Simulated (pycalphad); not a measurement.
CALPHAD calculation (pycalphad, COST 507 light-alloy database (1999)), 1 atm. The database dates from 1999; later assessments differ in places, in temperatures and in the compounds included. Not assessed as a whole: an extrapolation from subsystems, which can miss ternary compounds. Phase fractions are per mole of atoms.

**Question.** Give the equilibrium state of Mg-3.28Zn-23.7Cr (at.%) at 417 °C.

**Answer.** HCP_A3, fraction 0.693, with 2.3 Zn, <0.01 Cr at.%; BCC_A2, fraction 0.237, with <0.01 Zn, 99.99 Cr at.%; LIQUID, fraction 0.070, with 23.7 Zn, <0.01 Cr at.%.

**Question.** Give the equilibrium state of Mg-3.28Zn-23.7Cr (at.%) at 897 °C.

**Answer.** LIQUID, fraction 0.763, with 4.3 Zn, 0.01 Cr at.%; BCC_A2, fraction 0.237, with <0.01 Zn, >99.99 Cr at.%.

BCC_A2 is bcc; HCP_A3 is hcp.
